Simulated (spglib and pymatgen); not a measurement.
Cs$_{4}$FeO$_{4}$ structure problem

The cell below is in an arbitrary setting: basis, origin, orientation and order of atoms are not standard.

```xyz
36
Lattice="0.7103 -15.1107 10.4853 -4.4784 12.0867 0.0264 -10.2435 -1.4575 8.6412" Properties=species:S:1:pos:R:3 pbc="T T T"
Cs   -10.1102    -2.3538    14.2415
Cs   -10.8873     3.2650     8.8376
Cs    -3.3458     0.2690     6.8446
Cs    -2.2760    -3.7169     7.1628
Cs    -5.7067     6.9865     3.9603
Cs    -4.2049     3.6162     4.9678
Cs   -10.0017    -8.4848    17.1150
Cs   -10.0786    -3.7970    10.7090
Cs    -6.8901     1.9744     7.7430
Cs    -7.4250    -0.7120    11.4663
Cs    -9.9033    -0.4360     8.5011
Cs    -7.5608    -7.1074    12.0201
Cs   -10.9693     0.9934    12.3647
Cs    -6.4939    -4.2679    10.0597
Cs    -9.3187     9.3866     4.7636
Cs    -3.3429    -6.5564     9.1232
Fe    -6.2522    -1.6566     7.8566
Fe    -3.5846    -9.1677    11.3262
Fe    -2.8011    -0.5237     3.0534
Fe    -7.7460     4.8101     5.6441
O     -1.7494    -6.6766     6.4016
O     -5.5982    -0.4702     9.0133
O    -13.0183     5.4631     9.2907
O     -8.7169     1.7325    10.1960
O     -6.5734    -0.6296     6.4037
O     -7.7722    -2.6342     8.0481
O     -3.9736     4.9160     2.2939
O     -7.6667    -8.8026    15.3166
O     -8.0873    -4.1477    12.7812
O     -4.9690    -2.9343     7.8819
O     -4.8677    -7.8900    11.3010
O     -2.1700    -2.0217     3.8663
O     -9.1576     4.2023     6.5965
O     -7.1722     3.3266     4.8421
O     -1.3895     0.0841     2.1010
O     -3.3749     0.9598     3.8554
```

Question: Determine the space group and list the independent atoms.

Answer: Monoclinic, point group 2/m, Pearson symbol mP36; the primitive cell holds 36 atoms. Sites, in one of the equivalent choices of origin:

Space group P2₁/c (No. 14); a = 10.8747 Å, b = 6.9199 Å, c = 11.5689 Å, α = γ = 90.00°, β = 98.87°

```json
[
 {"atom": "Cs", "site": "4e", "symmetry": "1", "x": "0.1604", "y": "0.3795", "z": "0.0085"},
 {"atom": "Cs", "site": "4e", "symmetry": "1", "x": "0.0655", "y": "0.5805", "z": "0.3254"},
 {"atom": "Cs", "site": "4e", "symmetry": "1", "x": "0.3907", "y": "0.2930", "z": "0.2876"},
 {"atom": "Cs", "site": "4e", "symmetry": "1", "x": "0.5940", "y": "0.2678", "z": "0.0689"},
 {"atom": "Fe", "site": "4e", "symmetry": "1", "x": "0.2402", "y": "0.8710", "z": "0.1459"},
 {"atom": "O", "site": "4e", "symmetry": "1", "x": "0.3349", "y": "0.6547", "z": "0.1649"},
 {"atom": "O", "site": "4e", "symmetry": "1", "x": "0.0941", "y": "0.7762", "z": "0.0791"},
 {"atom": "O", "site": "4e", "symmetry": "1", "x": "0.1976", "y": "0.0048", "z": "0.2680"},
 {"atom": "O", "site": "4e", "symmetry": "1", "x": "0.3390", "y": "0.0371", "z": "0.0803"}
]
```

Structure: Materials Project mp-1201003, relaxed with DFT. Analysis: spglib and pymatgen, 0.01 Å.
